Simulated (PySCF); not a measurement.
Gas-phase reaction: C2F4 + 3 H2 ⇌ CH3CHF2 + 2 HF

Computed with PySCF (xtb for GFN2) and rigid-rotor harmonic-oscillator thermochemistry at 1 bar. † marks an energy on the PBE0/def2-TZVP geometry and frequencies; other levels use their own. MP2 freezes the core. All species are closed-shell singlets. B3LYP is the form with VWN-RPA correlation. MP2 isn't extrapolated to the basis-set limit; its ΔH°(298 K) is -358.4 kJ in def2-SVP and -390.5 kJ in def2-TZVPP. The harmonic model lacks anharmonicity and excited electronic states, which grow with temperature; levels with a mode under 35 cm⁻¹ are left out. Internal rotation in CH3CHF2 is treated as a harmonic vibration of one conformer, which makes the entropy rough.

ΔH° and ΔS° at 298 K: B3LYP/def2-TZVP† -330 kJ, -61 J/K; GFN2-xTB -274 kJ, -66 J/K; MP2/def2-SVP† -358 kJ, -61 J/K; PBE/def2-SVP -267 kJ, -65 J/K; PBE/def2-TZVP† -317 kJ, -61 J/K.

Question: With the heat capacities included, give log10 K (1 bar) at 800, 1200, 1400, 1800, 2000 K from B3LYP/def2-TZVP†, GFN2-xTB, MP2/def2-SVP†, PBE/def2-SVP, PBE/def2-TZVP†.

Answer: 
```csv
T (K),B3LYP/def2-TZVP†,GFN2-xTB,MP2/def2-SVP†,PBE/def2-SVP,PBE/def2-TZVP†
800,17.6,13.7,19.5,13.3,16.8
1200,10.1,7.3,11.3,7.2,9.5
1400,7.9,5.5,9.0,5.4,7.4
1800,5.0,3.0,5.8,3.0,4.6
2000,4.0,2.2,4.7,2.2,3.6
```
